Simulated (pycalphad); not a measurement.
**Effect of Ta content in Al-Ta**

All values are pycalphad results on the COST 507 light-alloy database (1999) (1 atm), not direct measurements. The data set is of 1999 and partly superseded. Phase fractions are per mole of atoms.

```csv
alloy,liquidus (K),first solid,solidus (K),phases at 950 K
Al-0.83Ta (at.%),1418,AL3M_D022,934,"liquid 0.97, AL3M_D022 0.03"
Al-1.65Ta (at.%),1522,AL3M_D022,934,"liquid 0.93, AL3M_D022 0.07"
Al-2.48Ta (at.%),1586,AL3M_D022,934,"liquid 0.90, AL3M_D022 0.10"
Al-3.3Ta (at.%),1632,AL3M_D022,934,"liquid 0.87, AL3M_D022 0.13"
Al-4.95Ta (at.%),1695,AL3M_D022,934,"liquid 0.80, AL3M_D022 0.20"
Al-9.9Ta (at.%),1799,AL3M_D022,934,"liquid 0.60, AL3M_D022 0.40"
```

Database names, with the compositions (at.%) that they take in these runs: AL3M_D022: Al 75 Ta 25.
